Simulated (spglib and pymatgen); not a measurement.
Space group P6₃/mmc (No. 194); a = 3.4760 Å, b = 3.4760 Å, c = 12.5209 Å, α = 90.00°, β = 90.00°, γ = 120.00°

| atom | site | symmetry | x | y | z |
|---|---|---|---|---|---|
| Tl | 2a | -3m. | 0.0000 | 0.0000 | 0.0000 |
| Au | 2c | -6m2 | 0.3333 | 0.6667 | 0.2500 |
| O | 4f | 3m. | 0.3333 | 0.6667 | 0.0882 |

**Question.** Expand the sites to the full conventional cell.

**Answer.** 8 atoms, in fractional coordinates:

```json
[
 {"atom": "Tl", "x": "0.0000", "y": "0.0000", "z": "0.0000"},
 {"atom": "Tl", "x": "0.0000", "y": "0.0000", "z": "0.5000"},
 {"atom": "Au", "x": "0.3333", "y": "0.6667", "z": "0.2500"},
 {"atom": "Au", "x": "0.6667", "y": "0.3333", "z": "0.7500"},
 {"atom": "O", "x": "0.3333", "y": "0.6667", "z": "0.0882"},
 {"atom": "O", "x": "0.3333", "y": "0.6667", "z": "0.4118"},
 {"atom": "O", "x": "0.6667", "y": "0.3333", "z": "0.5882"},
 {"atom": "O", "x": "0.6667", "y": "0.3333", "z": "0.9118"}
]
```

Structure: Materials Project mp-997008, relaxed with DFT. Analysis: spglib and pymatgen, 0.01 Å.
